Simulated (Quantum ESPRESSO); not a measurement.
```yaml
crystal:
  lattice:
    - [0.00000, 4.48116, 4.48116]
    - [4.48116, 0.00000, 4.48116]
    - [4.48116, 4.48116, 0.00000]
  atoms:
    - { symbol: Cs, position: [0.25000, 0.25000, 0.25000] }
    - { symbol: Cs, position: [0.00000, 0.00000, 0.00000] }
    - { symbol: Nb, position: [0.75000, 0.75000, 0.75000] }
    - { symbol: Nb, position: [0.50000, 0.50000, 0.50000] }
    - { symbol: N, position: [0.62500, 0.62500, 0.62500] }
    - { symbol: N, position: [0.12500, 0.62500, 0.62500] }
    - { symbol: N, position: [0.62500, 0.62500, 0.12500] }
    - { symbol: N, position: [0.62500, 0.12500, 0.62500] }
```
The cell comes from the Materials Project (a computed structure). It is CsNbN2 in Fd-3m; whether this form has been observed was not checked. Stability against distortions was not tested. The run has no spin polarisation.

A lattice sum over point charges, one formal value an element (Cs +1, Nb +5, N -3), with no Sternheimer factor, costs far less than a self-consistent run. Taken along the main axis of each site's self-consistent tensor, it gives:

```
site                  V along that axis, point charges (a.u.)
--------------------  ---------------------------------------
N (atoms 5, 6, 7, 8)                                    0.323
```

Task: How do the values of the PAW reconstruction of the field gradient on a scalar-relativistic PBE ground state (a modified build of Quantum ESPRESSO, JTH datasets) compare?

Result: 
| site | Vzz, PAW (a.u.) | PAW over point charges |
|---|---|---|
| N | -0.259 | -0.8 |
Along that axis the sign differs on N.  Cores are frozen. Against all-electron runs on small test molecules, this scheme's |Vzz| missed by under 1 % on N.
